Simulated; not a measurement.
# The 1T-MgBrI bilayer (AA) between two gates, part 2 of 2

How do the bands of the 1T-MgBrI bilayer (AA) follow a displacement field between two gates?

Plane-wave DFT, r2SCAN-D4, built-in PAW.

So far, gap on the k-mesh (eV): step 2 (relaxation) 4.17; step 4 (gated layer, displacement field 0.905 V/nm) 4.10; step 5 (gated layer, displacement field 1.81 V/nm) 4.00; step 6 (gated layer, displacement field 2.71 V/nm) 3.88; step 7 (gated layer, displacement field 3.62 V/nm) 3.74.

## Step 8: Gated layer, displacement field -1.81 V/nm (continued)

The density of states has structure finer than the step of the table below, so its rows give means over 0.25 eV, whole bins alone (the curve runs from -3 to 3 eV). Peaks (eV: height): 2.880: 9.10.

Density of states against energy, zero at the Fermi level of the run, which the smearing sets inside the gap; means over each step:

| energy (eV) | density of states (states/eV a cell) |
| --- | --- |
| -2.75 | 3.99 |
| -2.50 | 2.79 |
| -2.25 | 1.49 |
| -2.00 | 0.734 |
| -1.75 | 0 |
| -1.50 | 0 |
| -1.25 | 0 |
| -1.00 | 0 |
| -0.75 | 0 |
| -0.50 | 0 |
| -0.25 | 0 |
| 0.00 | 0 |
| 0.25 | 0 |
| 0.50 | 0 |
| 0.75 | 0 |
| 1.00 | 0 |
| 1.25 | 0 |
| 1.50 | 0 |
| 1.75 | 0 |
| 2.00 | 0.211 |
| 2.25 | 1.15 |
| 2.50 | 2.09 |
| 2.75 | 3.58 |

The gap, the smaller of path and mesh, is 3.850 eV.

## Step 9: The series together

This step: plane-wave DFT, r2SCAN-D4, built-in PAW; response to a displacement field between two gates.

The potential behind each gate is read from every run and counted from the uncharged case.

This step gave:

- electrostatic distance between the gates: 12.55 Å
- geometric distance between the gates: 21.81 Å

Electron's potential behind the upper gate less behind the lower, less the value without field. Table of step of the electron's potential energy between the gates by displacement field D/eps0:

| displacement field D/eps0 (V/nm) | step of the electron's potential energy between the gates (eV) |
| --- | --- |
| -1.81 | -2.27 |
| 0.00 | 0 |
| 0.90 | 1.14 |
| 1.81 | 2.27 |
| 2.71 | 3.41 |
| 3.62 | 4.54 |

The smaller of the gaps on the path and on the k-mesh, counted as 0 under 0.03 eV. The gap by displacement field D/eps0:

| displacement field D/eps0 (V/nm) | gap (eV) |
| --- | --- |
| -1.81 | 3.85 |
| 0.00 | 4.17 |
| 0.90 | 4.10 |
| 1.81 | 4.00 |
| 2.71 | 3.88 |
| 3.62 | 3.74 |

By hand: 3.62 V/nm over the 21.81 Å between the sheets would give 7.89 V in vacuum; the run has 4.54 V, as over 12.54 Å.

## Step 10: A changed input

This step: plane-wave DFT, r2SCAN-D4, built-in PAW.

A run with a changed input: it repeats the earlier run at 0.905 V/nm with basis.ecutwfc to 14.7 Ry and kpoints.mp_grid.grid from [24, 24, 1] to [12, 12, 1].

Input file input.yaml:

```yaml
crystal:
  lattice:
    - [4.0168551219, 0.0, 0.0]
    - [-2.0084275609, 3.4786985789, 0.0]
    - [0.0, 0.0, 48.1104345067]
  atoms:
    - { symbol: I, position: [0.6666666667, 0.3333333333, 0.3980425493] }
    - { symbol: Mg, position: [0.0, 0.0, 0.433850376] }
    - { symbol: Br, position: [0.3333333333, 0.6666666667, 0.4636106208] }
    - { symbol: I, position: [0.6666666667, 0.3333333333, 0.5363489416] }
    - { symbol: Mg, position: [0.0, 0.0, 0.5721546842] }
    - { symbol: Br, position: [0.3333333333, 0.6666666667, 0.6019574507] }
  periodic: [true, true, false]
  symmetry: { detect: true }
kpoints:
  mp_grid: { grid: [12, 12, 1] }
  band_path:
    path: [[0, 0, 0], [0.5, 0, 0], [0.33333333, 0.33333333, 0], [0, 0, 0]]
    npoints: 16
hamiltonian:
  xc: r2scan
  dispersion: d4
scf:
  occupations: { method: fermi_dirac, width: 0.02585 }
  convergence: { dr2_threshold: 1.0e-10 }
output:
  forces: true
  eigenvalues: true
  write_potential: true
  write_density: true
  volumetric_format: npy
external_charges:
  - { charge: 0, barrier: 10, axis: 3, height: 33.46, sigma: 0.25 }
  - { charge: -0.006987, axis: 3, height: 34.96, sigma: 0.5 }
  - { charge: 0, barrier: 10, axis: 3, height: 14.65, sigma: 0.25 }
  - { charge: 0.006987, axis: 3, height: 13.15, sigma: 0.5 }
basis:
  ecutwfc: "14.7 Ry"
```

Command:

```bash
dft run input.yaml --threads 4 --pin off --max-ram 12288MiB --backend cpu --events-out ev --progress --plain --runs-dir out
```

The job ended after 17 s (4 threads of Arm Neoverse V2, shared host; peak memory 0.85 GiB; 66 s of CPU time).

| quantity | this run | earlier run | difference |
| --- | --- | --- | --- |
| gap along the path (eV) | 4.175 | 4.101 | 0.073 |
| smallest direct gap along the path (eV) | 4.175 | 4.101 | 0.073 |
| gap on the k-mesh (eV) | 4.175 | 4.101 | 0.073 |
| potential beyond the upper barrier and gate, less the barrier, from the Fermi level (eV) | 5.215 | 4.990 | 0.22 |

What moves beyond 0.01 in its unit (for the dipole 0.5 % and 5e-5 e·Å): potential beyond the upper barrier and gate, less the barrier, from the Fermi level (+0.225 eV), gap along the path (+0.0734 eV), smallest direct gap along the path (+0.0734 eV) and gap on the k-mesh (+0.0734 eV).

The change shows in the results, which are not taken further.

## Step 11: Varying the input: scf.lower_state_search = "standard"

Another changed input: it repeats the earlier run at 0.905 V/nm with scf.lower_state_search to standard.

Changes to input.yaml since step 10:

```diff
@@ -15,3 +15,3 @@
 kpoints:
-  mp_grid: { grid: [12, 12, 1] }
+  mp_grid: { grid: [24, 24, 1] }
   band_path:
@@ -25,2 +25,3 @@
   convergence: { dr2_threshold: 1.0e-10 }
+  lower_state_search: standard
 output:
@@ -36,3 +37 @@
   - { charge: 0.006987, axis: 3, height: 13.15, sigma: 0.5 }
-basis:
-  ecutwfc: "14.7 Ry"
```

Wall time 2.7 min (4 threads); peak memory 3 GiB; 11 min of CPU time.

This step gave:

* gap on the k-mesh: 4.101 eV
* gap along the path: 4.101 eV
* smallest direct gap along the path: 4.101 eV
* gap, the smaller of path and mesh: 4.101 eV
* potential beyond the upper barrier and gate, less the barrier, from the Fermi level: 4.990 eV

Electronic bands along the path, in eV, zero at the Fermi level of the run, which the smearing sets inside the gap:

| point | band 31 | band 32 | band 33 | band 34 | band 35 | band 36 | band 37 | band 38 |
| --- | --- | --- | --- | --- | --- | --- | --- | --- |
| Γ | -2.27 | -2.27 | -2.07 | -2.07 | 2.03 | 2.56 | 3.55 | 3.81 |
| halfway | -3.35 | -3.00 | -2.67 | -2.46 | 2.99 | 3.25 | 3.86 | 4.24 |
| M | -3.44 | -3.21 | -3.00 | -2.80 | 2.19 | 2.40 | 3.76 | 3.92 |
| halfway | -3.54 | -3.41 | -3.27 | -3.13 | 2.77 | 2.95 | 4.55 | 4.70 |
| K | -3.83 | -3.46 | -3.42 | -3.11 | 2.96 | 3.39 | 4.54 | 5.17 |
| halfway | -3.38 | -3.12 | -2.92 | -2.79 | 3.33 | 3.54 | 4.34 | 4.52 |
| Γ | -2.27 | -2.27 | -2.07 | -2.07 | 2.03 | 2.56 | 3.55 | 3.81 |

| quantity | this run | earlier run | difference |
| --- | --- | --- | --- |
| gap along the path (eV) | 4.101 | 4.101 | 0 |
| smallest direct gap along the path (eV) | 4.101 | 4.101 | 0 |
| gap on the k-mesh (eV) | 4.101 | 4.101 | 0 |
| potential beyond the upper barrier and gate, less the barrier, from the Fermi level (eV) | 4.990 | 4.990 | 0 |

Nothing in the table moves by 0.01 in its unit.

## Step 12: What came out

| Item | Value |
| --- | --- |
| gap with uncharged gates | 4.17 eV |
| electrostatic distance between the gates | 12.5 Å |
| geometric distance between the gates | 21.8 Å |
| gap at 3.62 V/nm | 3.74 eV |

**Reading.** The gap goes from 4.17 to 3.74 eV at 3.6 V/nm. The layers screen the field: the voltage is that of a vacuum gap 9.3 Å narrower than the real distance. The gates are charged sheets behind model barriers, not atoms. Gaps are the smaller of those on the path and on the mesh; band edges between these points would make them smaller still. Spin-orbit coupling is left out, which matters for the bands of elements this heavy.

[Logs are printed without paths, hosts, clocks, repeated set-up lines and the standing remarks that a program may print on its own settings, such as how far it seeks lower states.]

[Hosts, paths, dates, database ids (printed as entryN), source tags and the programs' standing remarks are cut or masked in the printed files.]

[Maps of the electrostatic potential energy from the program leave out the sawtooth potential of an applied field or a dipole correction, so their vacuum need not be flat; planar profiles and work functions include it.]
